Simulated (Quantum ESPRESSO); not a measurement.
Cs$_{2}$LiInBr$_{6}$: field gradients at the nuclei

```
Cs2InLiBr6
1.0
    0.00000     5.54640     5.54640
    5.54640     0.00000     5.54640
    5.54640     5.54640     0.00000
Cs Li In Br
2 1 1 6
Direct
  0.25000   0.25000   0.25000
  0.75000   0.75000   0.75000
  0.00000   0.00000   0.00000
  0.50000   0.50000   0.50000
  0.25407   0.74593   0.74593
  0.74593   0.25407   0.25407
  0.74593   0.25407   0.74593
  0.25407   0.74593   0.25407
  0.74593   0.74593   0.25407
  0.25407   0.25407   0.74593
```
Geometry: a computed entry of the Materials Project; it was not checked against measured cells. It is Cs2LiInBr6 in Fm-3m; whether this form has been observed was not checked. Stability against distortions was not tested.

Convention: |Vzz| is the largest principal value, η_Q = (Vxx − Vyy)/Vzz, |C_Q| = |eQVzz/h|. Cores are frozen. Against all-electron runs on small test molecules, this scheme's |Vzz| missed by −5 % on Br. Static lattice: thermal averaging is not included.

Quadrupole moments taken as inputs (sizes, barn, from the tables of PySCF and pymatgen): ¹³³Cs 0.00343, ⁷Li 0.0401, ¹¹⁵In 0.77, ⁷⁹Br 0.313.

**Question.** What do the calculations give at each independent site (field gradients by a PBE PAW density (pw.x of a modified build of Quantum ESPRESSO, JTH datasets) with the all-electron reconstruction of Petrilli and co-workers, 20 Ha, k-mesh 4×4×4 through Γ)?

**Answer.** 
```
site                          site symmetry  Vzz (a.u.)   η_Q  ∣C_Q∣ (MHz)
----------------------------  -------------  ----------  ----  -----------
Cs (atoms 1, 2)                        -43m           0     –    0 (¹³³Cs)
Li (atom 3)                            m-3m           0     –      0 (⁷Li)
In (atom 4)                            m-3m           0     –    0 (¹¹⁵In)
Br (atoms 5, 6, 7, 8, 9, 10)            4mm       3.049  0.00   224 (⁷⁹Br)
```
